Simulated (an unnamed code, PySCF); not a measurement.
Energy landscape of H3Si (anion, charge -1), singlet: umbrella (inversion) coordinate, bond length relaxed. Scanned: angle between the Si-H bonds and the threefold axis (90 = planar). Other coordinates (Si-H bond length) were minimised at B3LYP/def2-TZVP.

Computed with: RKS-B3LYP/6-31G* = restricted B3LYP/6-31G*, spherical d run with PySCF; CASSCF(8,7)/aug-cc-pVTZ (unnamed code); MP2/aug-cc-pVQZ = MP2 on RHF/aug-cc-pVQZ, frozen core (unnamed code); CCSD(T)/aug-cc-pVQZ = CCSD(T) on RHF/aug-cc-pVQZ, frozen core (unnamed code).

Energies relative to the lowest point of each profile, in eV:

| a / ° | RKS-B3LYP/6-31G* | CASSCF(8,7)/aug-cc-pVTZ | MP2/aug-cc-pVQZ |
|---|---|---|---|
| 90 | 1.359 | 1.155 | 0.992 |
| 93.90 | 1.312 | 1.106 | 0.954 |
| 99.90 | 1.073 | 0.866 | 0.765 |
| 102.90 | 0.897 | 0.699 | 0.629 |
| 105.90 | 0.703 | 0.524 | 0.482 |
| 108.90 | 0.507 | 0.356 | 0.335 |
| 111.90 | 0.327 | 0.210 | 0.204 |
| 114.90 | 0.176 | 0.096 | 0.098 |
| 117.90 | 0.067 | 0.024 | 0.028 |
| 120.90 | 0.006 | 0.000 | 0.000 |
| 129.90 | 0.169 | 0.250 | 0.220 |
| 132 | 0.289 | 0.382 | 0.342 |

Q: What does CCSD(T)/aug-cc-pVQZ give at the same points?

A: 90: 1.035; 93.90: 0.997; 99.90: 0.801; 102.90: 0.660; 105.90: 0.507; 108.90: 0.355; 111.90: 0.218; 114.90: 0.108; 117.90: 0.032; 120.90: 0.000; 129.90: 0.204; 132: 0.322 (eV).
